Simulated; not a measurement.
Relaxation path of ReO3Cl (start shape: seesaw, trans Cl/O). Calculation: PBE-D3(BJ)/def2-TZVP with def2 ECPs, restricted as run.

```xyz
5

Re    -0.1915    -0.3316    -0.1131
Cl    -0.1915    -0.3316     2.3673
O     -0.1915    -0.3316    -2.0279
O      1.7233    -0.3316    -0.1131
O     -1.1489     1.3266    -0.1131
```
Charge 0, spin multiplicity 1.

Energy above the end point at the optimiser's evaluations (trial steps that it rejected included):

```
evaluation | kcal/mol
        1 | ############################## 122.83
        2 | ############## 55.40
        3 | ######## 31.70
        4 | #### 14.39
        5 | # 3.56
        6 |  0.04
        7 |  0.00
        8 |  0.00
```

Distances along the way (Å):

```tsv
evaluation	Re1–Cl2	Re1–O3	Re1–O4
1	2.48	1.91	1.91
2	2.42	1.79	1.74
3	2.38	1.74	1.70
5	2.29	1.72	1.70
6	2.25	1.71	1.71
8	2.24	1.71	1.71
```

Outcome: the intended bonds are there, in a shape that is tetrahedral; minimum (C3v). Spin–orbit coupling is left out, which matters for heavy atoms.
